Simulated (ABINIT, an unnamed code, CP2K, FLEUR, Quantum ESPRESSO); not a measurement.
**One structure in several programs: Li3LaSb2 (P-3m1, 6 atoms in the cell)**

Self-consistent single point.

```
Li3LaSb2
1.0
    4.72095     0.00000     0.00000
   -2.36047     4.08846     0.00000
    0.00000     0.00000     7.60762
Li La Sb
3 1 2
Cartesian
  0.00000   0.00000   3.80381
  2.36048   1.36282   2.71638
  0.00000   2.72564   4.89124
  0.00000   0.00000   0.00000
  0.00000   2.72564   1.96764
  2.36048   1.36282   5.63999
```

Shared settings, as the unnamed code writes them: kpoints.mp_grid.grid = 4 4 3; scf.occupations.method = fermi_dirac; scf.occupations.width = 0.0037 Ry. Potentials and cutoffs stand in the table.

| code | model | pressure (GPa) | largest force (eV/Å) | gap on the mesh (eV) | cutoff |
|---|---|---|---|---|---|
| unnamed code | PBEsol, default PAW files made with PBE | -3.51 | 0.217 | 0.383 | default |
| ABINIT | PBEsol, PAW (JTH v2.0 PBE PAW, files made for PBE) | -3.61 | 0.211 | 0.366 | 26 Ha |
| CP2K | PBEsol, GPW, TZVP-MOLOPT-SR-GTH basis, GTH-PBE potentials (GTH_POTENTIALS) | -2.52 | 0.164 | – | grid 500 Ry |
| Quantum ESPRESSO | PBEsol, SSSP 1.1.2 efficiency (PBE) pseudopotentials | -3.51 | 0.212 | 0.367 | 50 Ry |
| FLEUR | PBEsol, all-electron FLAPW (FLEUR), scalar-relativistic valence | – | 0.210 | 0.382 | Kmax 4.6 1/bohr |

Size of the force on each atom (eV/Å): Sizes of forces hide their directions.

```
code                Li1    Li2    Li3    La4    Sb5    Sb6
----------------  -----  -----  -----  -----  -----  -----
unnamed           0.000  0.032  0.032  0.000  0.217  0.217
ABINIT            0.000  0.032  0.032  0.000  0.211  0.211
CP2K              0.000  0.059  0.059  0.000  0.164  0.164
Quantum ESPRESSO  0.000  0.032  0.032  0.000  0.212  0.212
FLEUR             0.000  0.029  0.029  0.000  0.210  0.210
```

A dash marks a value that a program does not give, or that is left out as unsure.

No gap is tabulated for CP2K: it is not read from that output, or partly filled or unconverged empty levels leave it unsure.

Gaps are read on the mesh.

On the unnamed code's run: spin-orbit coupling is off.

The spread over the programs that give each value: pressure within 1.09 GPa; largest force within 0.053 eV/Å; gap on the mesh within 0.017 eV.

CP2K uses small atom-centred bases, whose incompleteness enters pressures, forces and empty levels differently from a plane-wave cutoff. FLEUR treats all electrons, but the usual bases taken here (sphere radii, linearisation, local orbitals, empty states) were not tested for convergence, so the values are no reference for the others. The unnamed code's pressure is given at a fixed set of plane waves, as the other plane-wave codes print theirs.

The starting cell comes from a database of computed structures (which also holds hypothetical and non-ambient phases and stackings), without a prior relaxation at this level. Its lattice was rescaled by a random factor within 2.5 % of one.

Left out of this page: Elk (not drawn, or without a comparable value).

Keys are those of the unnamed code.
